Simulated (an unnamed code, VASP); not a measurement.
# HfZnB (HfZnB in the AlB2 type): VASP beside the unnamed code, part 2 of 2

Aim: how closely do two programs agree when they are given the same cell, functional and k mesh? The cell is generated by rule, not measured, and may not be a known phase. The cell is taken from a series of runs on this material, whose earlier steps may have relaxed, scaled, displaced or heated it; both programs get it as it stands.

VASP 6.6.1 and the unnamed code.

So far. Step 2 (unnamed code: single point, PBEsol): The run ends at a pressure of -16.37 GPa.

### Step 5. VASP: zone-centre phonons, PBEsol

Level of this step: PBEsol; plane waves and PAW (Hf_pv, B, Zn); invented cell (VASP).

Second derivatives magnify differences that forces hide, and they need a tight electronic threshold. The cell compared in this pair holds 39.18 Å³, against 44.57 Å³ for the pair before.

Input file INCAR:

```
SYSTEM = HfZnB
PREC = Accurate
ENCUT = 500
EDIFF = 1E-08
NELM = 120
ISMEAR = 1
SIGMA = 0.2
LREAL = .FALSE.
ALGO = Normal
GGA = PS
NBANDS = 18
LASPH = .TRUE.
LORBIT = 11
LWAVE = .FALSE.
LCHARG = .FALSE.
ISIF = 2
IBRION = 8
GGA_COMPAT = .FALSE.
```

Input file POSCAR:

```
HfZnB
1.0
    3.5855938059      0.0000000000      0.0000000000
   -1.7927969029      3.1052153236      0.0000000000
    0.0000000000      0.0000000000      3.5192519806
Hf B Zn
1 1 1
Direct
    0.0000000000      0.0000000000      0.0000000000
    0.3333333333      0.6666666667      0.5000000000
    0.6666666667      0.3333333333      0.5000000000
```

Input file KPOINTS:

```
Automatic mesh
0
Gamma
9 9 6
0 0 0
```

The projector-augmented-wave data sets are Hf_pv, B and Zn (PBE family, release 64).

The run is started by

```console
> mpirun -np 1 vasp_std
```

Numbers of over 12 decimals in the logs are rounded to 6 here.

The log of the run:

```text
[banner, memory and clock lines left out]
running    1 mpi-ranks, on    1 nodes
[...]
[... a notice as in an earlier step ...]

 LDA part: xc-table for (Slater+PW92), standard interpolation
 POSCAR, INCAR and KPOINTS ok, starting setup
[...]
entering main loop
       N       E                     dE             d eps       ncg     rms          rms(c)
DAV:   1     0.111163509670E+03    0.11116E+03   -0.12336E+04  1728   0.162E+03
DAV:   2    -0.163579012466E+02   -0.12752E+03   -0.12439E+03  1860   0.336E+02
DAV:   3    -0.223226948695E+02   -0.59648E+01   -0.58885E+01  2078   0.687E+01
DAV:   4    -0.224012254759E+02   -0.78531E-01   -0.78318E-01  2156   0.709E+00
[...]
DAV:  13    -0.199603608641E+02    0.10732E-05   -0.35010E-06  2142   0.132E-02    0.348E-03
DAV:  14    -0.199603609124E+02   -0.48300E-07   -0.12719E-07  1898   0.336E-03    0.521E-04
DAV:  15    -0.199603609185E+02   -0.61273E-08   -0.46687E-09  1056   0.871E-04
   1 F= -.19960361E+02 E0= -.19958948E+02  d E =-.423923E-02
[...]
RMM:   9    -0.208963046354E+00   -0.92016E-07    0.43779E-08 11244   0.316E-04    0.299E-04
RMM:  10    -0.208962901689E+00    0.14467E-06    0.39091E-08 11063   0.121E-04    0.584E-05
RMM:  11    -0.208962910243E+00   -0.85540E-08    0.71179E-08 10626   0.565E-05    0.358E-05
 first order change of Fermi-energy   0.14026E-04
 force on displaced ion       3 direction 1 : -15.307   0.000   0.000
 Linear response progress:
  Degree of freedom:   6/  6
       N       E                     dE             d eps       ncg     rms          rms(c)
RMM:   1    -0.208346307862E+00   -0.20835E+00    0.10165E-01  3420   0.295E+00
RMM:   2    -0.208318802045E+00    0.27506E-04   -0.38609E-03  3444   0.473E-01    0.233E-01
RMM:   3    -0.208335975144E+00   -0.17173E-04   -0.45826E-04  3825   0.116E-01    0.144E-01
RMM:   4    -0.208641410741E+00   -0.30544E-03   -0.17169E-04  3860   0.877E-02    0.112E-02
[...]
RMM:   9    -0.208670559380E+00    0.62460E-06    0.24406E-08  4067   0.371E-04    0.112E-04
RMM:  10    -0.208669796105E+00    0.76328E-06    0.42836E-08  4154   0.186E-04    0.148E-05
RMM:  11    -0.208669787560E+00    0.85453E-08    0.87077E-08  4239   0.719E-05    0.882E-06
 first order change of Fermi-energy  -0.28854E-04
 force on displaced ion       3 direction 3 :   0.000  -0.000  -7.971
 Linear response finished
```

Parts of OUTCAR (step 5):

```text
  Total       -0.0071791     -0.0071791     -0.0665627     -0.0000000     -0.0000000      0.0000000
  in kB       -0.2935487     -0.2935487     -2.7216871     -0.0000000     -0.0000000      0.0000000
  external PRESSURE =      -1.1029282 kB  Pullay stress =       0.0000000 kB

 POSITION                                       TOTAL-FORCE (eV/Angst)
 -----------------------------------------------------------------------------------
      0.00000      0.00000      0.00000        -0.000000     -0.000000      0.000000
     -0.00000      2.07014      1.75963        -0.000000      0.000000      0.000000
      1.79280      1.03507      1.75963         0.000000     -0.000000      0.000000
 -----------------------------------------------------------------------------------
    total drift:                                0.000002     -0.000001      0.000000

[... 2 further parts left out ...]
```

### Step 6. The unnamed code: zone-centre phonons, PBEsol

The same cell, functional, mesh and smearing now go to the unnamed code, which takes its cutoff from its data sets.

The cell is taken from a series of runs on this material, whose earlier steps may have relaxed, scaled, displaced or heated it; both programs get it as it stands.

Input file input.yaml:

```yaml
crystal:
  lattice:
    - [3.5855938059, 0.0, 0.0]
    - [-1.7927969029, 3.1052153236, 0.0]
    - [0.0, 0.0, 3.5192519806]
  atoms:
    - { symbol: Hf, position: [0.0, 0.0, 0.0] }
    - { symbol: B, position: [0.3333333333, 0.6666666667, 0.5] }
    - { symbol: Zn, position: [0.6666666667, 0.3333333333, 0.5] }
kpoints:
  mp_grid: { grid: [9, 9, 6] }
hamiltonian:
  xc: pbesol
  pseudopotentials: { kind: paw, paw: { folder: soft_1 }, xc_functional: pbe }
scf:
  occupations: { method: methfessel_paxton, width: 0.2 }
output:
  eigenvalues: true
phonons:
  method: dfpt
  qmesh: [3, 3, 2]
  temperatures: { t_max: 1000, t_step: 50 }
  qpath:
    path:
      - [[0.0, 0.0, 0.0], [0.5, 0.0, 0.0], [0.33333333, 0.33333333, 0.0], [0.0, 0.0, 0.0], [0.0, 0.0, 0.5], [0.5, 0.0, 0.5], [0.33333333, 0.33333333, 0.5], [0.0, 0.0, 0.5]]
      - [[0.5, 0.0, 0.5], [0.5, 0.0, 0.0]]
      - [[0.33333333, 0.33333333, 0.5], [0.33333333, 0.33333333, 0.0]]
    npoints: 10
  electrical_resistivity:
    mesh: [12, 12, 12]
    temperatures: [20.0, 50.0, 77.0, 100.0, 150.0, 200.0, 300.0, 400.0, 600.0, 800.0]
  superconductivity: { mesh: [12, 12, 12] }
```

The run is started by

```console
> dft run input.yaml --threads 4 --pin off --max-ram 12288MiB --backend cpu --events-out ev --progress --plain --runs-dir out
```

The log of the run:

```text
[...]
Crystal: 3 atoms, lattice volume = 39.183 Å³
Basis set: ecut = 420 eV, 761 PW (Γ), exchange–correlation on 48×48×48 points (8 copies of the dense FFT grid, shifted against one another)
Bands: 25, of which v1, the nominal top of the filled ones, is band 21 counted from 1 (20 counted from 0)
Symmetry: 12 space group operations
k-points: 48 of 486 (time reversal used)
[...]
SCF iter   1: F=—  HF=-19035.059169 eV  |F-HF|=—  |Δ(HF+E_count)|=         —  Δρ=1.75e-1  dr2=8.93e0  ethr=3.10e-3  ⟨swp⟩=4.9  Hψ=5100  notcnv=0
[...]
vibrations of 18 cells: unjudged by the run; compare a larger repeat
  the changes of the potential over all sites missed a rigid shift's by 0.00 % (the site terms' by 0.01 %)
  between the force constants' wavevectors the phonons are obtained by Fourier interpolation alone: along a vector of fewer than three repeats the shortest translation of the supercell is 7.039 Å, and under 7.500 Å the phonon self-energy is left out by default: enlarge phonons.supercell (under dfpt, phonons.qmesh)
[the section on superconductivity is kept apart]
```

Wall time 3.4 min (4 threads of Arm Neoverse V2, shared host); peak memory 0.84 GiB.

### Step 7. Differences

What differs besides the data sets and the points named for the pairs above, as far as they apply: VASP's run holds the zone centre alone; the data sets hold 41 valence electrons in the unnamed code (on its PAW soft_1 files) and 25 in VASP. Total energies have different zeros and are not compared.

Compared:

| quantity | unnamed code | VASP | difference |
| --- | --- | --- | --- |
| optical mode 1 (cm⁻¹) | 163.4 | 159.4 | +2.46 % |
| optical mode 2 to 3 (cm⁻¹) | 201.4 | 200.8 | +0.30 % |
| optical mode 4 (cm⁻¹) | 213.2 | 212.0 | +0.60 % |
| optical mode 5 to 6 (cm⁻¹) | 553.5 | 557.5 | -0.72 % |

Modes are paired by rising frequency, not by their patterns, so a pair may set unlike modes beside each other; they are those without the splitting of longitudinal modes.

### Step 8. Summary of results

```json
{
  "difference in pressure (single point, PBEsol)": "0.21 GPa",
  "r.m.s. difference of the optical zone-centre modes, each program's sorted by frequency (zone-centre phonons, PBEsol)": "2.9 cm⁻¹",
  "difference in optical mode 1 (zone-centre phonons, PBEsol)": "+2.5 %"
}
```

In words: The difference in pressure is 0.21 GPa (single point, PBEsol), within the 1 GPa picked in this series as the mark of a large difference. The data sets hold unlike numbers of valence electrons (41 in the unnamed code and 25 in VASP), so part of the differences may come from the potentials. Among the rows given in per cent, the largest difference of the zone-centre phonons, PBEsol pair is in optical mode 1, +2.5 %. Such differences can come from data sets, numerical settings and the points named under the comparisons, not from the functional's error against experiment.

[Lines on the potential files, build, host, timing and source positions are cut from VASP's logs without a mark.]

[Logs are printed without paths, hosts, clocks, repeated set-up lines and the standing remarks that a program may print on its own settings, such as how far it seeks lower states.]

[Hosts, paths, dates, database ids (printed as entryN), source tags and the programs' standing remarks are cut or masked in the printed files.]

[VASP runs that did not converge can be left out without a line of their own.]
